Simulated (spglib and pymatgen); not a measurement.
# K₂H₆Pt structure problem

Space group Fm-3m (No. 225); a = 8.1200 Å, b = 8.1200 Å, c = 8.1200 Å, α = 90.00°, β = 90.00°, γ = 90.00°

| atom | site | symmetry | x | y | z |
|---|---|---|---|---|---|
| K | 8c | -43m | 0.2500 | 0.2500 | 0.2500 |
| H | 24e | 4m.m | 0.0000 | 0.0000 | 0.2021 |
| Pt | 4a | m-3m | 0.0000 | 0.0000 | 0.0000 |

Q: Which reflections appear in the electron diffraction pattern down [110]?

A: one of each Friedel pair, out to 0.74 1/Å (kinematic intensities, thin crystal, no double diffraction; above 0.5 % of the strongest):

| hkl | g (1/Å) | d (Å) | I (%) |
|---|---|---|---|
| 1 -1 1 | 0.213 | 4.688 | 50 |
| 1 -1 -1 | 0.213 | 4.688 | 50 |
| 2 -2 0 | 0.348 | 2.871 | 100 |
| 1 -1 3 | 0.408 | 2.448 | 23 |
| 1 -1 -3 | 0.408 | 2.448 | 23 |
| 004 | 0.493 | 2.030 | 77 |
| 3 -3 1 | 0.537 | 1.863 | 13 |
| 3 -3 -1 | 0.537 | 1.863 | 13 |
| 2 -2 4 | 0.603 | 1.657 | 39 |
| 2 -2 -4 | 0.603 | 1.657 | 39 |
| 3 -3 3 | 0.640 | 1.563 | 8.0 |
| 3 -3 -3 | 0.640 | 1.563 | 8.0 |
| 1 -1 5 | 0.640 | 1.563 | 15 |
| 1 -1 -5 | 0.640 | 1.563 | 15 |
| 4 -4 0 | 0.697 | 1.435 | 37 |
| 006 | 0.739 | 1.353 | 1.2 |

The structure is the DFT-relaxed one (GGA, GGA+U or r2SCAN) of Materials Project entry mp-643279. By spglib and pymatgen, symprec 0.01 Å.
